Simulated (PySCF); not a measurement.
Gas-phase reaction: SnI₂ + 2 H → SnH₂ + I₂

Method: PySCF energies plus ideal-gas RRHO corrections (1 bar). † marks an energy on the PBE0/def2-TZVP geometry and frequencies. CCSD(T) freezes the core. Open shells (unrestricted): H (multiplicity 2); the rest are closed-shell singlets. B3LYP is the form with VWN-RPA correlation. I, Sn: scalar-relativistic def2 core potential, no spin-orbit coupling. SnH₂: computed as isolated molecules; such fragments, hydroxides, amides, oligomers or adducts are transient or little studied in the gas. CCSD(T) isn't extrapolated to the basis-set limit; its ΔH°(298 K) is -105.9 kJ in def2-SVP and -126.8 kJ in def2-TZVPP. The harmonic model lacks anharmonicity and excited electronic states, which grow with temperature; levels with a mode under 35 cm⁻¹ are left out. Soft modes under 120 cm⁻¹ make the harmonic entropy rough for SnI₂.

ΔH° and ΔS° at 298 K: B3LYP/def2-TZVP† -133 kJ, -85 J/K; CCSD(T)/def2-SVP† -106 kJ, -85 J/K; PBE0/def2-QZVP† -106 kJ, -85 J/K; ωB97M-V/def2-TZVP† -130 kJ, -85 J/K.

### Question
With the heat capacities included, give log10 K (1 bar) at 500, 800, 1200, 1400, 1600 K from B3LYP/def2-TZVP†, CCSD(T)/def2-SVP†, PBE0/def2-QZVP†, ωB97M-V/def2-TZVP†.

### Answer
```tsv
T (K)	B3LYP/def2-TZVP†	CCSD(T)/def2-SVP†	PBE0/def2-QZVP†	ωB97M-V/def2-TZVP†
500	9.4	6.5	6.5	9.0
800	3.9	2.1	2.1	3.6
1200	0.7	-0.5	-0.5	0.5
1400	-0.2	-1.3	-1.2	-0.4
1600	-0.9	-1.8	-1.8	-1.0
```
